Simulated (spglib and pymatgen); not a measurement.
```
Zn(CrS2)2
1.0
    0.00000     5.00144     5.00144
    5.00144     0.00000     5.00144
    5.00144     5.00144     0.00000
Zn Cr S
2 4 8
Direct
  0.00000   0.00000   0.00000
  0.25000   0.25000   0.25000
  0.62500   0.62500   0.62500
  0.12500   0.62500   0.62500
  0.62500   0.62500   0.12500
  0.62500   0.12500   0.62500
  0.86537   0.86537   0.40389
  0.38463   0.84611   0.38463
  0.86537   0.86537   0.86537
  0.84611   0.38463   0.38463
  0.86537   0.40389   0.86537
  0.38463   0.38463   0.84611
  0.40389   0.86537   0.86537
  0.38463   0.38463   0.38463
```

Give the reciprocal lattice vectors (with 2π) and the volume of the Brillouin zone.

rows in 1/Å:
```
-0.6281   0.6281   0.6281
 0.6281  -0.6281   0.6281
 0.6281   0.6281  -0.6281
```

Zone volume 0.9913 Å⁻³.

Reduce the Γ-centred 8×8×8 Monkhorst–Pack mesh by symmetry and time reversal: how many points are left?

29 of 512.

Give a standard band path and its points in this reciprocal basis.

One answer among several that fit: the path of Hinuma et al. (seekpath, lattice type cF2): Γ–X, X–U, K–Γ, Γ–L, L–W, W–X.

```json
[
 {"point": "Γ", "k1": "0.0000", "k2": "0.0000", "k3": "0.0000"},
 {"point": "X", "k1": "0.5000", "k2": "0.0000", "k3": "0.5000"},
 {"point": "U", "k1": "0.6250", "k2": "0.2500", "k3": "0.6250"},
 {"point": "K", "k1": "0.3750", "k2": "0.3750", "k3": "0.7500"},
 {"point": "L", "k1": "0.5000", "k2": "0.5000", "k3": "0.5000"},
 {"point": "W", "k1": "0.5000", "k2": "0.2500", "k3": "0.7500"}
]
```

The structure is the DFT-relaxed one (GGA, GGA+U or r2SCAN) of Materials Project entry mp-4194. (spglib and pymatgen; tolerance 0.01 Å.)
